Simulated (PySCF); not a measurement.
Gas-phase reaction: 2 C₂H₅OH → C₃H₈ + CO₂ + 2 H₂

Energies from PySCF, thermal terms from the rigid-rotor harmonic-oscillator model, ideal gas at 1 bar. 'Table' is the NASA 1993 thermochemical table (part measured, part estimated). S°(298 K) at PBE0/def2-TZVP differs from the NASA 1993 table for C₂H₅OH (-11 J/mol/K); whether the harmonic model or the table's entry is off was not settled. † marks an energy on the PBE0/def2-TZVP geometry and frequencies; other levels use their own. MP2 freezes the core. 6-31G* has spherical d functions here. All species are closed-shell singlets. B3LYP is the form with VWN-RPA correlation. No R ln 2 is added for the mirror-image form of C₂H₅OH. MP2 isn't extrapolated to the basis-set limit; its ΔH°(298 K) is -81.6 kJ in def2-SVP and -49.5 kJ in def2-TZVPP. The harmonic model lacks anharmonicity and excited electronic states, which grow with temperature; levels with a mode under 35 cm⁻¹ are left out. Internal rotation in C₂H₅OH, C₃H₈ is treated as a harmonic vibration of one conformer, which makes the entropy rough.

| level | ΔH°(298 K), kJ | minus table | ΔG°(2000 K), kJ |
|---|---|---|---|
| table | -28.3 | - | -435.9 |
| B3LYP/6-31G* | -71.2 | -42.9 | -514.1 |
| HF/6-31G* | -61.9 | -33.6 | -507.3 |
| M06-2X/def2-TZVP† | -28.3 | 0.0 | -466.2 |
| MP2/def2-TZVPP† | -49.5 | -21.2 | -487.3 |
| r2SCAN/def2-TZVP† | -53.2 | -24.9 | -491.0 |
| ωB97M-V/def2-TZVP† | -34.2 | -5.9 | -472.1 |
